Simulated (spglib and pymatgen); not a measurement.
```
CELL_PARAMETERS angstrom
      4.76240     0.00000     0.00000
      0.00000     4.76240     0.00000
      0.00000     0.00000     4.76240
ATOMIC_POSITIONS crystal
  Sm 0.00000 0.00000 0.00000
  Tl 0.00000 0.50000 0.50000
  Tl 0.50000 0.00000 0.50000
  Tl 0.50000 0.50000 0.00000
```

Problem. Convert this structure to an XYZ file.

Solution. 
```xyz
4
Lattice="4.7624 0.0000 0.0000 0.0000 4.7624 0.0000 0.0000 0.0000 4.7624" Properties=species:S:1:pos:R:3 pbc="T T T"
Sm     0.0000     0.0000     0.0000
Tl     0.0000     2.3812     2.3812
Tl     2.3812     0.0000     2.3812
Tl     2.3812     2.3812     0.0000
```

The structure is the DFT-relaxed one (GGA, GGA+U or r2SCAN) of Materials Project entry mp-11569. Analysis: spglib and pymatgen, 0.01 Å.
